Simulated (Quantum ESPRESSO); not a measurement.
```yaml
crystal:
  lattice:
    - [0.00000, 4.79497, 4.79497]
    - [4.79497, 0.00000, 4.79497]
    - [4.79497, 4.79497, 0.00000]
  atoms:
    - { symbol: Cs, position: [0.75000, 0.75000, 0.75000] }
    - { symbol: Cs, position: [0.25000, 0.25000, 0.25000] }
    - { symbol: Rb, position: [0.50000, 0.50000, 0.50000] }
    - { symbol: As, position: [0.00000, 0.00000, 0.00000] }
    - { symbol: F, position: [0.78293, 0.21707, 0.21707] }
    - { symbol: F, position: [0.21707, 0.78293, 0.78293] }
    - { symbol: F, position: [0.21707, 0.78293, 0.21707] }
    - { symbol: F, position: [0.78293, 0.21707, 0.78293] }
    - { symbol: F, position: [0.21707, 0.21707, 0.78293] }
    - { symbol: F, position: [0.78293, 0.78293, 0.21707] }
```
The geometry is a computed Materials Project entry, not a measured one. It is Cs2RbAsF6 in Fm-3m; whether this form has been observed was not checked. Stability against distortions was not tested.

A lattice sum over point charges, one formal value an element (Cs +1, Rb +1, As +3, F -1), with no Sternheimer factor, costs far less than a self-consistent run. Taken along the main axis of each site's self-consistent tensor, it gives:

| site | V along that axis, point charges (a.u.) |
|---|---|
| F (atoms 5, 6, 7, 8, 9, 10) | 0.083 |

**Question.** How do the values of a PBE PAW density (pw.x of a modified build of Quantum ESPRESSO, JTH datasets) with the all-electron reconstruction of Petrilli and co-workers compare?

**Answer.** 
```csv
site,"Vzz, PAW (a.u.)",PAW over point charges
F,0.726,8.7
```
  Cores are frozen. Against all-electron runs on small test molecules, this scheme's |Vzz| missed by −6 to +4 % (−29 % in KF) on F.
